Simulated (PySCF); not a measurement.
Gas-phase reaction: GaH2Cl + Cl → GaCl2 + 2 H

Energies from PySCF (xtb for GFN2), thermal terms from the rigid-rotor harmonic-oscillator model, ideal gas at 1 bar. † marks an energy on the PBE0/def2-TZVP geometry and frequencies; other levels use their own. MP2 freezes the core. Open shells (unrestricted): Cl (multiplicity 2), GaCl2 (multiplicity 2), H (multiplicity 2); the rest are closed-shell singlets. GFN2 has no spin-polarisation term. Spin-orbit splitting is ignored; it lowers the true energy and changes the entropy of Cl. B3LYP is the form with VWN-RPA correlation. Ga: all electrons, no relativistic terms. GaH2Cl, GaCl2: computed as isolated molecules; such fragments, hydroxides, amides, oligomers or adducts are transient or little studied in the gas. MP2 isn't extrapolated to the basis-set limit.

```
level              ΔH°(298 K), kJ
-----------------  --------------
B3LYP/def2-TZVP†              230
BLYP/def2-TZVP†               217
GFN2-xTB               (withheld)
M06-2X/def2-TZVP†      (withheld)
MP2/def2-SVP†                 197
PBE0/def2-SVP†         (withheld)
```

Task: What belongs in the gaps?

Result: 
- GFN2-xTB, ΔH°(298 K), kJ: 256
- M06-2X/def2-TZVP†, ΔH°(298 K), kJ: 195
- PBE0/def2-SVP†, ΔH°(298 K), kJ: 202
